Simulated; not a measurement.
**Starting-point dependence of the GW gap of BaNaCeSbO6 (F-43m)**

How much of the starting functional survives in the G0W0 gap of BaNaCeSbO6 (F-43m)?

Calculated with an electronic-structure code; G0W0 on several functionals, plane waves, PAW.

Report form: the programs' logs are mostly left out.

In doubt: one-shot GW on d or f shells is unsure, so the values of those runs are not to be relied on; masses and optical values from hybrid runs of this build are listed as unsure, which bears on the screening that GW takes from such a start.

## 1. Starting point

Symmetry: F-43m, No. 216, cubic system. The conventional cell has a = 8.487 Å, b = 8.487 Å, c = 8.487 Å, α = 90.00°, β = 90.00°, γ = 90.00°. Nearest to Na lie 12 O at 3.00 Å. Ba has 12 O at 3.00 Å nearest. Nearest to Ce lie 6 O at 2.23 Å. Nearest to Sb lie 6 O at 2.01 Å. O has 1 Sb at 2.01 Å and 1 Ce at 2.23 Å and 2 Na at 3.00 Å and 2 Ba at 3.00 Å nearest. Farther neighbours and most contacts between anions are not listed.

The cell and positions are those that the Materials Project relaxed with its own functionals (PBE, PBE+U or r2SCAN), kept fixed. Spin-orbit coupling is left out unless a step names it.

## 2. G0W0 on PBEsol

G0W0 replaces the xc potential by the self-energy, built once from these orbitals. Only a window of levels is corrected, while the sums run over the empty bands that the input names. This step takes PAW set soft_1 files.

This step: G0W0 on PBEsol, plane waves, PAW; PAW set soft_1.

input.yaml reads:

```yaml
crystal:
  lattice:
    - [0.0, 4.24331034, 4.24331034]
    - [4.24331034, 0.0, 4.24331034]
    - [4.24331034, 4.24331034, 0.0]
  atoms:
    - { symbol: Na, position: [0.75, 0.75, 0.75] }
    - { symbol: Ba, position: [0.25, 0.25, 0.25] }
    - { symbol: Ce, position: [0.0, 0.0, 0.0] }
    - { symbol: Sb, position: [0.5, 0.5, 0.5] }
    - { symbol: O, position: [0.73730736, 0.26269264, 0.26269264] }
    - { symbol: O, position: [0.26269264, 0.73730736, 0.73730736] }
    - { symbol: O, position: [0.73730736, 0.73730736, 0.26269264] }
    - { symbol: O, position: [0.26269264, 0.26269264, 0.73730736] }
    - { symbol: O, position: [0.26269264, 0.73730736, 0.26269264] }
    - { symbol: O, position: [0.73730736, 0.26269264, 0.73730736] }
kpoints:
  mp_grid: { grid: [4, 4, 4] }
hamiltonian:
  xc: pbesol
  pseudopotentials: { kind: paw, paw: { folder: soft_1 }, xc_functional: pbe }
scf:
  occupations: { method: fixed }
gw:
  n_empty_bands: 837
  ecut_chi: 180.0
  qp_bands: [v3, c3]
  qp_kpoints: band_edges
  screening: { model: contour_deformation }
```

Run with:

```console
> dft run input.yaml --threads 2 --pin off --max-ram 92160MiB --backend cuda --events-out ev --progress --plain --runs-dir out --devices 1 --max-vram 13GiB
```

The job ended after 42 s (1 × NVIDIA H100 80GB HBM3 (shared by 6 runs) with 2 threads of AMD EPYC 7R13 (Zen 3), shared host; peak memory 2.6 GiB; 59 s of CPU time).

Numbers from this step:

| Quantity | Value |
| --- | --- |
| bands summed | 878 |
| RPA ε∞ on this mesh (eigenvalues) | 4.687, 4.687, 4.687 |
| plane waves in the screening matrix | 869 |
| q-points in the mesh | 64 |
| G0W0 gap on the mesh | 4.410 eV |
| k of the valence top | 0, 0, 0 |
| k of the conduction bottom | 0, 0, 0 |
| starting gap on the mesh | 1.880 eV |
| Z at the valence top | 0.7089 |
| Z at the conduction bottom | 0.5636 |
| least direct G0W0 gap on the computed points | 4.410 eV |

The gap on the mesh goes from 1.88 eV to 4.41 eV, a correction of +2.53 eV. The program marks an edge row as in doubt. Between the two edge states, bare exchange in place of the xc potential would open the gap by 20.33 eV, and correlation takes back 17.80 eV.

## 3. G0W0 on PBE

One-shot GW remembers its start. Another functional's orbitals and levels show by how much.

This step: G0W0 on PBE, plane waves, PAW; PAW set soft_1.

Edit input.yaml of step 2 so:

```diff
@@ -19,4 +19,4 @@
 hamiltonian:
-  xc: pbesol
-  pseudopotentials: { kind: paw, paw: { folder: soft_1 }, xc_functional: pbe }
+  xc: pbe
+  pseudopotentials: { kind: paw, paw: { folder: soft_1 } }
 scf:
```

The job ended after 29 s (1 × NVIDIA H100 80GB HBM3 (shared by 6 runs) with 2 threads; peak memory 2.6 GiB; 45 s of CPU time).

This step gave:

| Quantity | Value |
| --- | --- |
| bands summed | 878 |
| RPA ε∞ on this mesh (eigenvalues) | 4.613, 4.613, 4.613 |
| plane waves in the screening matrix | 869 |
| q-points in the mesh | 64 |
| G0W0 gap on the mesh | 4.354 eV |
| k of the valence top | 0, 0, 0 |
| k of the conduction bottom | 0, 0, 0 |
| starting gap on the mesh | 1.885 eV |
| Z at the valence top | 0.7084 |
| Z at the conduction bottom | 0.5626 |
| least direct G0W0 gap on the computed points | 4.354 eV |

Against the run with 4×4×4 mesh, 837 empty bands, screening to 180 eV, PAW set soft_1 files on PBEsol, the gap moves by −0.06 eV.

## 4. G0W0 on HSE06

This step: G0W0 on HSE06, plane waves, PAW; PAW set soft_1.

Edit input.yaml of step 3 so:

```diff
@@ -19,3 +19,3 @@
 hamiltonian:
-  xc: pbe
+  xc: hse06
   pseudopotentials: { kind: paw, paw: { folder: soft_1 } }
```

The job ended after 2.2 min (1 × NVIDIA H100 80GB HBM3 (shared by 6 runs) with 2 threads; peak memory 2.8 GiB).

Numbers from this step:

| Quantity | Value |
| --- | --- |
| bands summed | 878 |
| RPA ε∞ on this mesh (eigenvalues) | 3.503, 3.503, 3.503 |
| plane waves in the screening matrix | 869 |
| G0W0 gap on the mesh | 5.168 eV |
| k of the valence top | 0, 0, 0 |
| k of the conduction bottom | 0, 0, 0 |
| starting gap on the mesh | 3.726 eV |
| least direct G0W0 gap on the computed points | 5.168 eV |

Against the run with 4×4×4 mesh, 837 empty bands, screening to 180 eV, PAW set soft_1 files on PBE, the gap moves by +0.81 eV, while the start moved by +1.84 eV.

## 5. The starts together

All on the 4×4×4 mesh with 837 empty bands and screening to 180 eV. Times are wall times on 1 × NVIDIA H100 80GB HBM3 (shared by 6 runs) with 2 threads of AMD EPYC 7R13 (Zen 3), shared host, good to a factor of about two.

```tsv
start	starting gap (eV)	shift (eV)	G0W0 gap (eV)	RPA ε∞ (harmonic mean)	Z (valence, conduction)	time
PBEsol	1.88	+2.53	4.41	4.69	0.71, 0.56	42 s
PBE	1.89	+2.47	4.35	4.61	0.71, 0.56	29 s
HSE06	3.73	+1.44	5.17	3.50	0.76, 0.64	2.2 min
```

The parts of the quasiparticle energy at the two band edges (eV; QP = start + Σx + Σc − Vxc):

```tsv
run	edge	start	Σx	Σc	Vxc	Z	QP
PBEsol	valence top	7.55	-25.82	4.66	-20.48	0.71	6.88
PBEsol	conduction bottom	9.43	-22.50	-13.14	-37.50	0.56	11.29
PBE	valence top	7.69	-25.91	4.67	-20.61	0.71	7.06
PBE	conduction bottom	9.58	-22.53	-13.09	-37.46	0.56	11.41
HSE06	valence top	6.62	-25.97	4.16	-21.75	0.76	6.56
HSE06	conduction bottom	10.44	-22.09	-10.70	-34.09	0.64	11.73
```

For a hybrid start, Vxc holds its share of exact exchange. Where G0W0 reorders the edges (HSE06), the two states listed lie further apart at the start than the starting gap.

## 6. What came out

| Property | Result |
| --- | --- |
| G0W0@PBEsol | 4.41 eV (start 1.88 eV) |
| G0W0@PBE | 4.35 eV (start 1.89 eV) |
| G0W0@HSE06 | 5.17 eV (start 3.73 eV) |
| known limits | not at the basis limit; f levels unsure; no spin polarisation; f levels unsure; no spin-orbit coupling |

**Reading.** The starting gaps span 1.85 eV and the G0W0 gaps 0.81 eV. Between PBEsol and HSE06, 0.76 eV of the 1.85 eV survives, 41 %. HSE06 screens less than PBEsol (ε∞ 3.50 against 4.69). Of the 0.76 eV by which its G0W0 gap is higher, the correlation part gives +2.95 eV, and exchange with the one-particle terms, which follow the orbitals, −2.19 eV. The smallest correction, +1.44 eV, is on HSE06, the start nearest to reproducing itself. Bands and cutoff are finite, so the gap is not at the basis limit. The miss can reach some tenths of an eV and take either sign; the mesh is an error of its own. Empty 4f levels lie among the conduction bands. Their place in the start is unsure; it enters the screening, and the edge itself where they lie low. The runs have no spin polarisation. For a closed low-spin shell that is the natural state; where a d or f shell is open it is a constraint, and the gap is then not the crystal's own. The compound holds f electrons or empty f levels, where one-shot G0W0 is unsure. The many-body steps are scalar-relativistic: spin-orbit coupling is not in them. The program marks a band-edge row as in doubt, so the gap is less sure than its digits.

[Paths, hosts, dates, memory and timing lines, banners, echoed tables and standing remarks are left out of the program output.]

[Logs are printed without paths, hosts, clocks, repeated set-up lines and the standing remarks that a program may print on its own settings, such as how far it seeks lower states.]

[Runs of the session that timed out or met a known fault of the program may be left out.]

[Cells called generated may have been cut or substituted from an entry of the Crystallography Open Database or the Materials Project.]

[Hosts, paths, dates, database ids (printed as entryN), source tags and the programs' standing remarks are cut or masked in the printed files.]
